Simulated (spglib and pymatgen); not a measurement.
The cell below is in an arbitrary setting: basis, origin, orientation and order of atoms are not standard.

```
CELL_PARAMETERS angstrom
     -1.95344     1.51857    -8.09684
      3.26403   -11.14709     1.54834
      0.83768   -11.00774    -2.26661
ATOMIC_POSITIONS crystal
  B  0.77060 0.98953 0.46509
  B  0.79584 0.27875 0.32048
  B  0.73872 0.56797 0.67587
  B  0.05982 0.56797 0.17587
  B  0.71348 0.27875 0.82048
  B  0.44950 0.98953 0.96509
  Mo 0.07644 0.99691 0.46140
  Mo 0.50255 0.27875 0.32048
  Mo 0.43288 0.56059 0.67956
  Mo 0.00677 0.27875 0.82048
  Mo 0.35828 0.56059 0.17956
  Mo 0.15104 0.99691 0.96140
  Ni 0.75466 0.77875 0.07048
  Ni 0.25466 0.77875 0.57048
```

**Question.** Reduce this cell to its standard setting and name the space group.

**Answer.** Orthorhombic, point group mmm, Pearson symbol oS28; the primitive cell holds 14 atoms. Sites, in one of the equivalent choices of origin:

Space group Cmcm (No. 63); a = 3.1876 Å, b = 8.4665 Å, c = 10.8096 Å, α = 90.00°, β = 90.00°, γ = 90.00°

| atom | site | symmetry | x | y | z |
|---|---|---|---|---|---|
| Ni | 4b | 2/m.. | 0.0000 | 0.5000 | 0.0000 |
| B | 8f | m.. | 0.0000 | 0.0895 | 0.6054 |
| B | 4c | m2m | 0.0000 | 0.2088 | 0.7500 |
| Mo | 8f | m.. | 0.0000 | 0.2127 | 0.1091 |
| Mo | 4c | m2m | 0.0000 | 0.4979 | 0.2500 |

Structure: Materials Project mp-1105036, relaxed with DFT. By spglib and pymatgen, symprec 0.01 Å.
